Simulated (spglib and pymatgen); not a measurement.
**Sm2FeSbO7: one structure**

Space group Imma (No. 74); a = 7.366 Å, b = 7.481 Å, c = 10.461 Å, α = 90.00°, β = 90.00°, γ = 90.00°

```tsv
atom	site	symmetry	x	y	z
Sm	4c	.2/m.	0.2500	0.2500	0.2500
Sm	4a	2/m..	0.0000	0.0000	0.0000
Fe	4d	.2/m.	0.2500	0.2500	0.7500
Sb	4b	2/m..	0.0000	0.0000	0.5000
O	4e	mm2	0.0000	0.7500	0.1643
O	4e	mm2	0.0000	0.2500	0.4219
O	16j	1	0.2015	0.0386	0.6251
O	4e	mm2	0.0000	0.2500	0.1266
```

Question: With the formal charges Sm +3, Fe +3, Sb +5, O -2, give the electrostatic site potentials and the Ewald energy per formula unit.

Answer: Ewald energy -433.09 eV per Sm2FeSbO7 (-41787 kJ/mol). Potentials: Sm (4c) -29.90 V, Sm (4a) -30.62 V, Fe (4d) -36.92 V, Sb (4b) -49.94 V, O (4e at 0.000, 0.750, 0.164) 19.24 V, O (4e at 0.000, 0.250, 0.422) 27.08 V, O (16j) 23.40 V, O (4e at 0.000, 0.250, 0.127) 22.14 V (zero of potential: the cell average). This is the point-charge term alone, without repulsion, polarisation or covalency.

The structure is the DFT-relaxed one (GGA, GGA+U or r2SCAN) of Materials Project entry mp-1219197. Worked out with spglib and pymatgen to 0.01 Å.
